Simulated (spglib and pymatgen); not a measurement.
```cif
data_Ni4Sc2Si4
_chemical_formula_sum 'Sc2 Si4 Ni4'
_space_group_name_H-M_alt 'I4/mmm'
_space_group_IT_number 139
_space_group_name_Hall '-I 4 2'
_cell_length_a 3.80538
_cell_length_b 3.80538
_cell_length_c 9.49028
_cell_angle_alpha 90.000
_cell_angle_beta 90.000
_cell_angle_gamma 90.000
loop_
_atom_site_label
_atom_site_type_symbol
_atom_site_symmetry_multiplicity
_atom_site_Wyckoff_symbol
_atom_site_fract_x
_atom_site_fract_y
_atom_site_fract_z
_atom_site_occupancy
Sc1 Sc 2 a 0.00000 0.00000 0.00000 1
Si1 Si 4 e 0.00000 0.00000 0.37794 1
Ni1 Ni 4 d 0.00000 0.50000 0.25000 1
```

Compute the powder pattern for neutron radiation (λ = 1.5401 Å).

Simulated powder pattern, neutron, λ = 1.5401 Å (kinematic, ideal powder, no thermal factors, coherent scattering alone; the 30 strongest lines at most, above 1 %, up to 2θ = 90°):

```csv
2θ (°),d (Å),I/Imax (%),hkl
18.68,4.745,5.7,(002)
25.19,3.532,8.0,(101)
36.91,2.433,31,(103)
37.88,2.373,14,(004)
38.41,2.341,100,(112)
47.75,1.903,53,(200)
51.28,1.780,15,(114)
51.70,1.766,3.5,(202)
53.92,1.698,18,(105)
54.74,1.675,3.9,(211)
61.84,1.499,26,(213)
62.50,1.484,24,(204)
68.77,1.364,36,(116)
69.83,1.345,29,(220)
73.01,1.294,2.1,(222)
74.16,1.277,1.7,(107)
74.85,1.267,22,(215)
75.54,1.257,1.2,(301)
78.56,1.216,2.5,(206)
80.95,1.186,12,(008)
81.70,1.177,9.1,(303)
82.29,1.170,17,(224)
82.63,1.166,62,(312)
```

Coordinates from mp-3587 of the Materials Project (computed, not measured). Worked out with spglib and pymatgen to 0.01 Å.
